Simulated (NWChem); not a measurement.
```csv
,SMILES,formula,geometry optimised at
A,O[SiH2]S,SiH4SO,PBE0/def2-SVP
B,C[O][Be][Cl],CH3BeClO,B3LYP/6-31G* (spherical d)
C,COB(O)P,CH6BO2P,PBE0/def2-SVP
D,C1CC(C#N)=C1,C5H5N,PBE0/def2-SVP
```

Task: Rank by dipole moment, lowest first, as NWChem gives it at KT2/def2-SVP. Flexible species stand in one conformer each, which need not be the lowest.

Result: A (0.86 D), C (1.18 D), B (2.59 D), D (4.17 D)
